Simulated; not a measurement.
Unnamed-code run on Ru (P-3m1, 2 atoms in the cell): self-consistent single point.

Level of theory: PBE (plane waves, PAW; the unnamed code).

```yaml
crystal:
  lattice:
    - [1.35093, -2.33989, 0.00000]
    - [1.35093, 2.33989, 0.00000]
    - [0.00000, 0.00000, 4.26716]
  atoms:
    - { symbol: Ru, position: [0.33333, 0.66667, 0.26172] }
    - { symbol: Ru, position: [0.66667, 0.33333, 0.75000] }
```

Reference input (self-consistent single point, DFT, PBE, plane waves, default PAW files): basis.ecutwfc = 30.9 Ry; kpoints.mp_grid.grid = 14 14 8; hamiltonian.xc = pbe; hamiltonian.pseudopotentials = {kind: paw} (the program's default PAW files); scf.occupations.method = fermi_dirac; scf.occupations.width = 0.0073 Ry. This run's input differs from it in these lines:

Input for the unnamed code:
```diff
@@ -10,3 +10,3 @@
 basis:
-  ecutwfc: 30.9 Ry
+  ecutwfc: 54.0 Ry
 kpoints:
```

Output, abridged:

```
SCF iter   1: F=—  HF=-11757.376985 eV  |F-HF|=—  |Δ(HF+E_count)|=         —  Δρ=6.76e-3  dr2=2.43e-3  ethr=1.77e-3  ⟨swp⟩=5.0  Hψ=32252  notcnv=0  defer=21
all-band conjugate gradients solve this SCF's bands
automatic band count: the SCF goes on with 24 bands, as 20 were too few: the levels above may hold too much charge
preconditioner: auto → none
   [... lines left out ...]
SCF iter   4: F=—  HF=-11757.379426 eV  |F-HF|=—  |Δ(HF+E_count)|=   5.65e-6  Δρ=1.49e-4  dr2=9.47e-7  ethr=6.88e-8  ⟨swp⟩=2.0  Hψ=6584  notcnv=0  defer=38
SCF iter   5: F=—  HF=-11757.379427 eV  |F-HF|=—  |Δ(HF+E_count)|=   1.49e-6  Δρ=5.21e-5  dr2=5.23e-7  ethr=2.96e-9  ⟨swp⟩=2.0  Hψ=6586  notcnv=0  defer=38
SCF iter   6: F=—  HF=-11757.379427 eV  |F-HF|=—  |Δ(HF+E_count)|=   1.82e-7  Δρ=2.68e-5  dr2=5.09e-7  ethr=1.63e-9  ⟨swp⟩=2.3  Hψ=5837  notcnv=0  defer=38
SCF iter   7: F=-11757.379427 eV  HF=-11757.379427 eV  |F-HF|=2.72e-9  |Δ(HF+E_count)|=   1.25e-7  Δρ=2.85e-6  dr2=3.60e-9  ethr=3.13e-10  ⟨swp⟩=6.0  Hψ=17778  notcnv=0
SCF 1 converged in 7 iterations: F = -11757.379427 eV  dr2 = 3.60e-9
Free energy (F): -11757.379427 eV
Internal energy: -11757.322496 eV  (E = F + TS)
E sigma→0 (E₀):  -11757.350961 eV
Entropy (-TS):   -0.056931 eV (-28.466 meV/atom)
Fermi energy:    23.722173 eV
--- Forces (eV/Å), atoms counted from 1 ---
  atom   1  Ru    -0.00000000     0.00000000    -0.65910516
  atom   2  Ru     0.00000000     0.00000000     0.65910516
--- Stress (GPa, compression-positive) ---
        7.170798       0.000000       0.000000
        0.000000       7.170798       0.000000
        0.000000       0.000000       7.778307
  P = ⅓ Tr σ = 7.3733 GPa (73.733 kbar)
  The stress holds the Pulay correction. Without it, at fixed plane waves, as pw.x and ABINIT print it: P = 7.3695 GPa
```

The run converged in 7 iterations. Against the reference run the free energy drops by 2.7 meV/atom, the pressure hardly changes (7.41 to 7.37 GPa) and the largest force moves little (0.660 to 0.659 eV/Å).

The starting cell has typed, rounded lattice constants, without a prior relaxation at this level. Its lattice was rescaled by up to half a per cent. One atom was moved a little off its site on purpose. Spin polarisation is off. The unnamed code's pressure includes its estimate of the finite-basis (Pulay) stress.
